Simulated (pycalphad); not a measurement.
All values are pycalphad results on the COST 507 light-alloy database (1999) (1 atm), not direct measurements. These are 1990s assessments: newer ones move some temperatures and phases. Phase fractions are per mole of atoms.

Task: Give the equilibrium state of Mg-3.82Zn-19.04Cu (at.%) at 550 K.

Result: 
```
T = 550.00 K, P = 101325 Pa, N = 1 mol of atoms
G = -26639 J/mol, H = 382 J/mol, S = 49.13 J/(mol K)  (SER reference)
chemical potentials (J/mol): Mg -20171, Zn -51065, Cu -47946
phase             fraction      x(Mg)      x(Zn)      x(Cu)
CUMG2               0.4638     0.6667       none     0.3333
HCP_A3              0.4264     0.9978     0.0022   2.21e-05
LAVES_C15           0.1098     0.3344     0.3395     0.3261
```

Task: Give the equilibrium state of Mg-3.82Zn-19.04Cu (at.%) at 750 K.

Result: 
```
T = 750.00 K, P = 101325 Pa, N = 1 mol of atoms
G = -37707 J/mol, H = 13938 J/mol, S = 68.86 J/(mol K)  (SER reference)
chemical potentials (J/mol): Mg -31214, Zn -70417, Cu -57450
phase             fraction      x(Mg)      x(Zn)      x(Cu)
LIQUID              0.8530     0.7895     0.0448     0.1658
CUMG2               0.1470     0.6667       none     0.3333
```

Database names, with the compositions (at.%) that they take in these runs: CUMG2: Mg 67 Cu 33; LAVES_C15: Zn 32-36 Mg 33 Cu 30-34. HCP_A3 is hcp. An entry "none" or "no" means that the model of the phase leaves that element out.
